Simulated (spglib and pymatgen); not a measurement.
Space group P4/mnc (No. 128); a = b = 7.381 Å, c = 11.120 Å, α = β = γ = 90.00°

```csv
atom,site,symmetry,x,y,z
Tl,4d,2.22,0.0000,0.5000,0.2500
Te,2a,4/m..,0.0000,0.0000,0.0000
Br,8h,m..,0.2012,0.3076,0.0000
Br,4e,4..,0.0000,0.0000,0.2451
```

In the conventional cell, repeated periodically, the Br atom at (0.0000, 0.0000, 0.2451) of the first cell is replaced by Sc; no atom relaxes.

What space group results, and how do the sites split?

Tetragonal, point group 4 (order 4, from 16), Pearson symbol tP18. Geometry alone; nothing is said of energy. Sites in one of the equivalent settings:

Space group P4 (No. 75); a = 7.3810 Å, b = 7.3810 Å, c = 11.1199 Å, α = 90.00°, β = 90.00°, γ = 90.00°

```tsv
atom	site	symmetry	x	y	z
Tl	2c	2..	0.0000	0.5000	0.7500
Tl	2c	2..	0.0000	0.5000	0.2500
Te	1b	4..	0.5000	0.5000	0.5000
Te	1a	4..	0.0000	0.0000	0.0000
Br	4d	1	0.1924	0.2988	0.5000
Br	4d	1	0.2012	0.3076	0.0000
Sc	1a	4..	0.0000	0.0000	0.2451
Br	1a	4..	0.0000	0.0000	0.7549
Br	1b	4..	0.5000	0.5000	0.2549
Br	1b	4..	0.5000	0.5000	0.7451
```

Structure: Materials Project mp-31076, relaxed with DFT. Worked out with spglib and pymatgen to 0.01 Å.
